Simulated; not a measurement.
Input and output of a self-consistent single point for CrO2 (Cmm2, 6 atoms in the cell) (unnamed code).

Method: PBEsol, default PAW files made with PBE (plane waves; the unnamed code).

The change in words: lattice scaled by 0.98; kpoints.mp_grid.grid: 5 5 7 → 8 8 12; scf.occupations.width: 0.0073 Ry → 0.0037 Ry. Reference geometry:
```yaml
crystal:
  lattice:
    - [4.44210, 0.00000, 0.00000]
    - [0.00000, 4.44210, 0.00000]
    - [0.00000, 0.00000, 2.93460]
  atoms:
    - { symbol: Cr, position: [0.00000, 0.00000, 0.01704], spin: 2.5 }
    - { symbol: Cr, position: [0.50000, 0.50000, 0.50000], spin: 2.5 }
    - { symbol: O, position: [0.30300, 0.30300, 0.00000] }
    - { symbol: O, position: [0.80300, 0.19700, 0.50000] }
    - { symbol: O, position: [0.19700, 0.80300, 0.50000] }
    - { symbol: O, position: [0.69700, 0.69700, 0.00000] }
```
(The spins are starting values, not results.)

Reference input (self-consistent single point, DFT, PBEsol, plane waves, default PAW files made with PBE): basis.ecutwfc = 30.9 Ry; kpoints.mp_grid.grid = 5 5 7; hamiltonian.xc = pbesol; hamiltonian.pseudopotentials = {kind: paw} (the program's default PAW files); magnetization.spin_polarized = true; scf.occupations.method = fermi_dirac; scf.occupations.width = 0.0073 Ry. This run's input differs from it in these lines:

Input for the unnamed code:
```diff
@@ -3,12 +3,12 @@
   lattice:
-    - [4.44210000, 0.00000000, 0.00000000]
-    - [0.00000000, 4.44210000, 0.00000000]
-    - [0.00000000, 0.00000000, 2.93460000]
+    - [4.35325800, 0.00000000, 0.00000000]
+    - [0.00000000, 4.35325800, 0.00000000]
+    - [0.00000000, 0.00000000, 2.87590800]
   atoms:
-    - { symbol: Cr, position_ang: [0.00000000, 0.00000000, 0.04999971], spin: 2.5 }
-    - { symbol: Cr, position_ang: [2.22105000, 2.22105000, 1.46730000], spin: 2.5 }
-    - { symbol: O, position_ang: [1.34595630, 1.34595630, 0.00000000] }
-    - { symbol: O, position_ang: [3.56700630, 0.87509370, 1.46730000] }
-    - { symbol: O, position_ang: [0.87509370, 3.56700630, 1.46730000] }
-    - { symbol: O, position_ang: [3.09614370, 3.09614370, 0.00000000] }
+    - { symbol: Cr, position_ang: [0.00000000, 0.00000000, 0.04899972], spin: 2.5 }
+    - { symbol: Cr, position_ang: [2.17662900, 2.17662900, 1.43795400], spin: 2.5 }
+    - { symbol: O, position_ang: [1.31903717, 1.31903717, 0.00000000] }
+    - { symbol: O, position_ang: [3.49566617, 0.85759183, 1.43795400] }
+    - { symbol: O, position_ang: [0.85759183, 3.49566617, 1.43795400] }
+    - { symbol: O, position_ang: [3.03422083, 3.03422083, 0.00000000] }
 basis:
@@ -16,3 +16,3 @@
 kpoints:
-  mp_grid: { grid: [5, 5, 7] }
+  mp_grid: { grid: [8, 8, 12] }
 hamiltonian:
@@ -23,3 +23,3 @@
 scf:
-  occupations: { method: fermi_dirac, width: 0.0073 Ry }
+  occupations: { method: fermi_dirac, width: 0.0037 Ry }
 output:
```

The program printed (abridged):

```
SCF iter   1: F=—  HF=-8944.754562 eV  |F-HF|=—  |Δ(HF+E_count)|=         —  Δρ=4.93e-2 (↑4.93e-2 ↓4.42e-2)  dr2=3.06e0  dr2_m=2.72e-1  M=4.000 μB ∫|m|=4.245 μB  β_m=0.30  ethr=3.10e-3  ⟨swp⟩=5.4  Hψ=34230  notcnv=0  defer=32
Mixer restart at iter 1: flushing history
all-band conjugate gradients solve this SCF's bands
preconditioner: auto → Kerker (q_TF=auto, 2.707 Å⁻¹)
   [... lines left out ...]
SCF iter  19: F=—  HF=-8943.319746 eV  |F-HF|=—  |Δ(HF+E_count)|=   7.03e-9  Δρ=9.80e-6 (↑9.80e-6 ↓2.22e-6)  dr2=1.08e-7  dr2_m=7.65e-9  M=4.000 μB ∫|m|=4.434 μB  β_m=0.88  ethr=7.45e-11  ⟨swp⟩=1.5  Hψ=10804  notcnv=0  defer=85
SCF iter  20: F=-8943.319746 eV  HF=-8943.319746 eV  |F-HF|=6.53e-10  |Δ(HF+E_count)|=   6.03e-9  Δρ=7.25e-7 (↑7.25e-7 ↓3.51e-7)  dr2=7.90e-10  dr2_m=3.52e-11  M=4.000 μB ∫|m|=4.434 μB  ethr=7.45e-11  ⟨swp⟩=5.8  Hψ=26775  notcnv=0
SCF 1 converged in 20 iterations: F = -8943.319746 eV  dr2 = 7.90e-10
Magnetization: 4.0000 μB (28.0000 up, 24.0000 down)
Absolute magnetization: 4.4347 μB (∫|ρ↑−ρ↓|, with the PAW one-centre terms)
Spin contamination: 0.0850 ħ² per cell (⟨S²⟩ above its minimum at these occupations)
Per-site moments (μB) at R_I (Å): [(1.6520655104126538, 0.7606260063595175), (1.6784547245180457, 0.7694776052238931), (-0.0429531717781852, 0.7697430255794939), (-0.04257009790668637, 0.7606260063595175), (-0.04257009790668646, 0.7606260063595175), [...]
Free energy (F): -8943.319746 eV
Internal energy: -8943.306647 eV  (E = F + TS)
E sigma→0 (E₀):  -8943.313196 eV
Entropy (-TS):   -0.013100 eV (-2.183 meV/atom)
Fermi energy:    11.589030 eV
--- Forces (eV/Å), atoms counted from 1 ---
  atom   1  Cr     0.00000000     0.00000000    -0.69701714
   [... lines left out ...]
  atom   6  O      0.02699510     0.02699510     0.05684229
--- Stress (GPa, compression-positive) ---
        6.209327      -0.277580      -0.000000
       -0.277580       6.209327       0.000000
       -0.000000       0.000000       5.959960
  P = ⅓ Tr σ = 6.1262 GPa (61.262 kbar)
  The stress holds the Pulay correction. Without it, at fixed plane waves, as pw.x and ABINIT print it: P = 5.1057 GPa
```

The run converged in 20 iterations. Against the reference run the free energy drops by 4.3 meV/atom, the pressure goes from -9.45 to 6.13 GPa, the largest force goes from 0.485 to 0.697 eV/Å and the size of the net moment stays at 0.67 μB/atom.

The starting cell has typed, rounded lattice constants, without a prior relaxation at this level. Its lattice was rescaled by up to half a per cent. One atom was moved a little off its site on purpose. For this run, on top of that: lattice scaled by 0.98. The magnetic order is the one reached from the typed start; others were not searched systematically. With a pressure of about 6 GPa the cell is away from its equilibrium volume at this level. The unnamed code's pressure includes its estimate of the finite-basis (Pulay) stress. Without the estimate this run gives 5.11 GPa.

Cost on one core of a shared machine: roughly 2 min.
